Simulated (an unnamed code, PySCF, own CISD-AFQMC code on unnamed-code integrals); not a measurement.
Members of the series Al-XY, Y = H; each row names its spin state. Gas-phase values, no solvent. One relaxed conformer stands for each flexible species; it need not be the lowest. Strings in code marks are SMILES.

Quantity: adiabatic spin-state energy, in eV. HF references are unrestricted for open shells and restricted for singlets. The restricted reference of `[AlH2-]`, `[F][AlH-]`, `[AlH-][Cl]` and `[OH][AlH-]` is unstable towards unrestricted orbitals. AFQMC values (own CISD-AFQMC code on the unnamed code integrals) carry a statistical error of up to ±0.012 eV (one standard error) and the bias of the phaseless constraint. Levels without diffuse functions put anions too high.

Level 1: composite: frozen-core CCSD(T) with HF/aug-cc-pVQZ and the correlation energy extrapolated as X^-3 from aug-cc-pVTZ and aug-cc-pVQZ, plus phaseless AFQMC minus CCSD(T) in aug-cc-pVDZ // B3LYP-D3(BJ)/def2-TZVPD (unnamed code)
Level 2: BLYP/aug-cc-pVTZ // B3LYP-D3(BJ)/def2-TZVPD (unnamed code)
Level 3: PBE/aug-cc-pVTZ // B3LYP-D3(BJ)/def2-TZVPD (unnamed code)
Level 4: B3LYP/LANL2DZ // B3LYP-D3(BJ)/def2-TZVPD (PySCF)

```csv
species,level 2,level 3,level 4
`[F][AlH-]`: multiplicity 3 minus multiplicity 1,1.06,0.90,1.18
`[AlH2-]`: multiplicity 3 minus multiplicity 1,0.61,0.432,0.56
`[OH][AlH-]`: multiplicity 3 minus multiplicity 1,1.04,0.89,1.19
`[AlH-][Cl]`: multiplicity 3 minus multiplicity 1,1.14,0.95,1.18
```

Problem. What does level 1 give for each?

Solution. 
- `[F][AlH-]`: multiplicity 3 minus multiplicity 1: 1.08
- `[AlH2-]`: multiplicity 3 minus multiplicity 1: 0.59
- `[OH][AlH-]`: multiplicity 3 minus multiplicity 1: 1.06
- `[AlH-][Cl]`: multiplicity 3 minus multiplicity 1: 1.11
